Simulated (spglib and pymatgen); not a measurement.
Space group Cm (No. 8); a = 17.9891 Å, b = 3.5703 Å, c = 8.0075 Å, α = 90.00°, β = 104.53°, γ = 90.00°

```
atom  site  symmetry       x       y       z
----  ----  --------  ------  ------  ------
V       2a         m  0.1789  0.5000  0.5627
V       2a         m  0.1267  0.0000  0.2274
V       2a         m  0.3202  0.0000  0.4343
V       2a         m  0.3690  0.5000  0.7697
Ag      2a         m  0.2470  0.5000  0.0413
Ag      2a         m  0.4997  0.5000  0.5019
Ag      2a         m  0.0473  0.5000  0.8648
Ag      2a         m  0.4497  0.0000  0.1310
O       2a         m  0.3482  0.0000  0.7058
O       2a         m  0.2595  0.0000  0.2328
O       2a         m  0.0913  0.5000  0.5986
O       2a         m  0.3778  0.5000  0.9856
O       2a         m  0.1493  0.5000  0.2867
O       2a         m  0.1191  0.0000  0.0119
O       2a         m  0.1884  0.0000  0.4939
O       2a         m  0.2402  0.5000  0.7590
O       2a         m  0.3085  0.5000  0.4967
O       2a         m  0.0333  0.0000  0.2386
O       2a         m  0.4629  0.5000  0.7604
O       2a         m  0.4079  0.0000  0.3997
```

Task: Generate every atomic position in the conventional cell.

Result: 40 atoms, in fractional coordinates:

```json
[
 {"atom": "V", "x": "0.1789", "y": "0.5000", "z": "0.5627"},
 {"atom": "V", "x": "0.6789", "y": "0.0000", "z": "0.5627"},
 {"atom": "V", "x": "0.1267", "y": "0.0000", "z": "0.2274"},
 {"atom": "V", "x": "0.6267", "y": "0.5000", "z": "0.2274"},
 {"atom": "V", "x": "0.3202", "y": "0.0000", "z": "0.4343"},
 {"atom": "V", "x": "0.8202", "y": "0.5000", "z": "0.4343"},
 {"atom": "V", "x": "0.3690", "y": "0.5000", "z": "0.7697"},
 {"atom": "V", "x": "0.8690", "y": "0.0000", "z": "0.7697"},
 {"atom": "Ag", "x": "0.2470", "y": "0.5000", "z": "0.0413"},
 {"atom": "Ag", "x": "0.7470", "y": "0.0000", "z": "0.0413"},
 {"atom": "Ag", "x": "0.4997", "y": "0.5000", "z": "0.5019"},
 {"atom": "Ag", "x": "0.9997", "y": "0.0000", "z": "0.5019"},
 {"atom": "Ag", "x": "0.0473", "y": "0.5000", "z": "0.8648"},
 {"atom": "Ag", "x": "0.5473", "y": "0.0000", "z": "0.8648"},
 {"atom": "Ag", "x": "0.4497", "y": "0.0000", "z": "0.1310"},
 {"atom": "Ag", "x": "0.9497", "y": "0.5000", "z": "0.1310"},
 {"atom": "O", "x": "0.3482", "y": "0.0000", "z": "0.7058"},
 {"atom": "O", "x": "0.8482", "y": "0.5000", "z": "0.7058"},
 {"atom": "O", "x": "0.2595", "y": "0.0000", "z": "0.2328"},
 {"atom": "O", "x": "0.7595", "y": "0.5000", "z": "0.2328"},
 {"atom": "O", "x": "0.0913", "y": "0.5000", "z": "0.5986"},
 {"atom": "O", "x": "0.5913", "y": "0.0000", "z": "0.5986"},
 {"atom": "O", "x": "0.3778", "y": "0.5000", "z": "0.9856"},
 {"atom": "O", "x": "0.8778", "y": "0.0000", "z": "0.9856"},
 {"atom": "O", "x": "0.1493", "y": "0.5000", "z": "0.2867"},
 {"atom": "O", "x": "0.6493", "y": "0.0000", "z": "0.2867"},
 {"atom": "O", "x": "0.1191", "y": "0.0000", "z": "0.0119"},
 {"atom": "O", "x": "0.6191", "y": "0.5000", "z": "0.0119"},
 {"atom": "O", "x": "0.1884", "y": "0.0000", "z": "0.4939"},
 {"atom": "O", "x": "0.6884", "y": "0.5000", "z": "0.4939"},
 {"atom": "O", "x": "0.2402", "y": "0.5000", "z": "0.7590"},
 {"atom": "O", "x": "0.7402", "y": "0.0000", "z": "0.7590"},
 {"atom": "O", "x": "0.3085", "y": "0.5000", "z": "0.4967"},
 {"atom": "O", "x": "0.8085", "y": "0.0000", "z": "0.4967"},
 {"atom": "O", "x": "0.0333", "y": "0.0000", "z": "0.2386"},
 {"atom": "O", "x": "0.5333", "y": "0.5000", "z": "0.2386"},
 {"atom": "O", "x": "0.4629", "y": "0.5000", "z": "0.7604"},
 {"atom": "O", "x": "0.9629", "y": "0.0000", "z": "0.7604"},
 {"atom": "O", "x": "0.4079", "y": "0.0000", "z": "0.3997"},
 {"atom": "O", "x": "0.9079", "y": "0.5000", "z": "0.3997"}
]
```

Structure: Materials Project mp-559736, relaxed with DFT. (spglib and pymatgen; tolerance 0.01 Å.)
